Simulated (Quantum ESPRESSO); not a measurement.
# CsLuS$_{2}$: field gradients at the nuclei

```xyz
8
Lattice="3.9892 0.0000 0.0000 -1.9946 3.4548 0.0000 0.0000 0.0000 16.0566" Properties=species:S:1:pos:R:3 pbc="T T T"
Cs     0.0000     2.3032     4.0141
Cs     1.9946     1.1516    12.0424
Lu     0.0000     0.0000     8.0283
Lu     0.0000     0.0000     0.0000
S      0.0000     2.3032    14.6256
S      1.9946     1.1516     1.4310
S      1.9946     1.1516     6.5973
S      0.0000     2.3032     9.4593
```
The geometry is a computed Materials Project entry, not a measured one. It is CsLuS2 in P6₃/mmc; whether this form has been observed was not checked. Stability against distortions was not tested. Forces on the atoms reach 0.31 eV/Å at this level. The run has no spin polarisation.

Principal values are ordered |Vxx| ≤ |Vyy| ≤ |Vzz|, η = (Vxx − Vyy)/Vzz, and C_Q = eQVzz/h is given by its size. Cores are frozen. Against all-electron runs on small test molecules, this scheme's |Vzz| missed by −3 % on S. Cs, Lu had no test against all-electron runs. Spin–orbit coupling is left out, a limit on Cs, Lu. The structure is static (0 K, no zero-point motion).

Quadrupole moments taken as inputs (sizes, barn, from the tables of PySCF and pymatgen): ¹³³Cs 0.00343, ¹⁷⁵Lu 3.49, ³³S 0.0678.

Question: What do the calculations give at each independent site (field gradients by the PAW reconstruction of the field gradient on a scalar-relativistic PBE ground state (a modified build of Quantum ESPRESSO, JTH datasets), 22.5 Ha, k-mesh 7×7×2 through Γ)?

Answer: 
| site | site symmetry | Vzz (a.u.) | η_Q | ∣C_Q∣ (MHz) |
|---|---|---|---|---|
| Cs (atoms 1, 2) | -6m2 | -1.866 | 0.00 | 1.50 (¹³³Cs) |
| Lu (atoms 3, 4) | -3m | 0.511 | 0.00 | 419 (¹⁷⁵Lu) |
| S (atoms 5, 6, 7, 8) | 3m | -0.036 | 0.00 | 0.57 (³³S) |
